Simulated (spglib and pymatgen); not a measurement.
Space group P-6m2 (No. 187); a = b = 2.725 Å, c = 4.313 Å, α = β = 90.00°, γ = 120.00°

```tsv
atom	site	symmetry	x	y	z
Tc	1a	-6m2	0.0000	0.0000	0.0000
Ru	1d	-6m2	0.3333	0.6667	0.5000
```

Task: Describe the stacking of atomic layers parallel to (001) and the surface mesh of an ideal cut.

Result: Surface mesh 2.725 Å × 2.725 Å, angle 120.0°, area 6.43 Å². The stacking repeats (up to a lateral shift) every 4.313 Å. Layers (atoms within 0.1 Å grouped), per mesh:

```json
[
 {"layer": "1", "height (Å)": "0.00", "atoms": "Ru", "gap to next (Å)": "2.16"},
 {"layer": "2", "height (Å)": "2.16", "atoms": "Tc", "gap to next (Å)": "2.16"}
]
```

The structure is the DFT-relaxed one (GGA, GGA+U or r2SCAN) of Materials Project entry mp-1217363. Worked out with spglib and pymatgen to 0.01 Å.
